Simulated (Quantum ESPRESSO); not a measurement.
Electric field gradients in K2NaBrO (changed cell)

```yaml
crystal:
  lattice:
    - [5.36867, 0.00000, 0.00000]
    - [0.00000, 5.36867, 0.00000]
    - [0.00000, 0.00000, 4.52448]
  atoms:
    - { symbol: Na, position: [0.00000, 0.00000, 0.50000] }
    - { symbol: K, position: [0.50000, 0.00000, 0.00000] }
    - { symbol: K, position: [0.00000, 0.50000, 0.00000] }
    - { symbol: Br, position: [0.50000, 0.50000, 0.50000] }
    - { symbol: O, position: [0.00000, 0.00000, 0.00000] }
```
The cell was made here from a computed Materials Project entry: one of 3 K replaced by Na, cell and atoms relaxed (PBE without dispersion, pw.x of a modified build of Quantum ESPRESSO, symmetry kept). The parent is K3BrO in Pm-3m; whether this form has been observed was not checked. The swapped cell is a model, not a known phase. Stability against distortions was not tested.

Computed: field gradients by a PBE PAW density (pw.x of Quantum ESPRESSO, JTH datasets) with the all-electron reconstruction of Petrilli and co-workers, 30 Ha, k-mesh 5×5×5 through Γ.

```csv
site,site symmetry,Vzz (10²¹ V/m²),η_Q,∣C_Q∣ (MHz)
Na (atom 1),4/mmm,-5.07,0.00,12.7 (²³Na)
"K (atoms 2, 3)",mmm,-6.73,0.18,9.52 (³⁹K)
Br (atom 4),4/mmm,-2.78,0.00,21.0 (⁷⁹Br)
O (atom 5),4/mmm,2.84,0.00,1.76 (¹⁷O)
```

Quadrupole moments taken as inputs (sizes, barn, from the tables of PySCF and pymatgen): ²³Na 0.104, ³⁹K 0.0585, ⁷⁹Br 0.313, ¹⁷O 0.0256.

Convention: |Vzz| is the largest principal value, η_Q = (Vxx − Vyy)/Vzz, |C_Q| = |eQVzz/h|. Cores are frozen. Against all-electron runs on small test molecules, this scheme's |Vzz| missed by +10 % on K, −5 % on Br, −2 to +6 % on O. Na had no test against all-electron runs.
